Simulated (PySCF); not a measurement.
Gas-phase reaction: H2Se + H2 + 2 CH ⇌ Se(CH3)2

Computed with PySCF (xtb for GFN2) and rigid-rotor harmonic-oscillator thermochemistry at 1 bar. † marks an energy on the PBE0/def2-TZVP geometry and frequencies; other levels use their own. Open shells (unrestricted): CH (multiplicity 2, electronic degeneracy 4); the rest are closed-shell singlets. GFN2 has no spin-polarisation term. Spin-orbit splitting is ignored; it lowers the true energy and changes the entropy of CH. Se: all electrons, no relativistic terms. The harmonic model lacks anharmonicity and excited electronic states, which grow with temperature; levels with a mode under 35 cm⁻¹ are left out. Internal rotation in Se(CH3)2 is treated as a harmonic vibration of one conformer, which makes the entropy rough. Warning, spin contamination: CH (BLYP/def2-TZVP†, M06-2X/def2-TZVP†, PBE/def2-TZVP†).

ΔH° and ΔS° at 298 K: BLYP/def2-TZVP† -1167 kJ, -415 J/K; GFN2-xTB -1426 kJ, -413 J/K; M06-2X/def2-TZVP† -1236 kJ, -415 J/K; PBE/def2-TZVP† -1270 kJ, -415 J/K.

Problem. With the heat capacities included, give log10 K (1 bar) at 800, 1000, 1200, 1800, 2500 K from BLYP/def2-TZVP†, GFN2-xTB, M06-2X/def2-TZVP†, PBE/def2-TZVP†.

Solution. 
| T (K) | BLYP/def2-TZVP† | GFN2-xTB | M06-2X/def2-TZVP† | PBE/def2-TZVP† |
|---|---|---|---|---|
| 800 | 54.0 | 71.0 | 58.4 | 60.7 |
| 1000 | 38.6 | 52.3 | 42.2 | 44.0 |
| 1200 | 28.4 | 39.8 | 31.4 | 32.9 |
| 1800 | 11.5 | 19.1 | 13.4 | 14.4 |
| 2500 | 2.1 | 7.7 | 3.5 | 4.3 |
